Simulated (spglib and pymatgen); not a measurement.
Space group R3, hexagonal axes (No. 146); a = b = 8.321 Å, c = 22.000 Å, α = β = 90.00°, γ = 120.00°

| atom | site | symmetry | x | y | z |
|---|---|---|---|---|---|
| Ti | 3a | 3. | 0.0000 | 0.0000 | 0.6424 |
| Ti | 3a | 3. | 0.0000 | 0.0000 | 0.3570 |
| Ti | 3a | 3. | 0.0000 | 0.0000 | 0.1459 |
| S | 9b | 1 | 0.0084 | 0.2837 | 0.2503 |
| S | 9b | 1 | 0.6622 | 0.0457 | 0.0852 |
| O | 9b | 1 | 0.4659 | 0.3147 | 0.0277 |
| O | 9b | 1 | 0.4174 | 0.1777 | 0.2457 |
| O | 9b | 1 | 0.0751 | 0.2181 | 0.1975 |
| O | 9b | 1 | 0.0085 | 0.1887 | 0.5883 |
| O | 9b | 1 | 0.2206 | 0.1487 | 0.0970 |
| O | 9b | 1 | 0.5866 | 0.0976 | 0.1335 |
| O | 9b | 1 | 0.2119 | 0.1767 | 0.4037 |
| O | 9b | 1 | 0.0469 | 0.2051 | 0.3058 |

Q: List the spots of the zero-order Laue zone for the beam along [100].

A: one of each Friedel pair, out to 0.42 1/Å (kinematic intensities, thin crystal, no double diffraction; above 0.5 % of the strongest):

```tsv
hkl	g (1/Å)	d (Å)	I (%)
003	0.136	7.333	8.7
0 1 -1	0.146	6.848	16
012	0.166	6.028	53
0 1 -4	0.229	4.372	36
015	0.266	3.755	6.2
006	0.273	3.667	100
021	0.281	3.556	2.6
0 2 -2	0.292	3.424	7.8
024	0.332	3.014	84
0 1 -7	0.347	2.881	5.4
0 2 -5	0.359	2.788	10
018	0.389	2.569	2.0
009	0.409	2.444	6.1
030	0.416	2.402	20
027	0.422	2.368	4.3
```

Structure: Materials Project mp-775149, relaxed with DFT. Analysis: spglib and pymatgen, 0.01 Å.
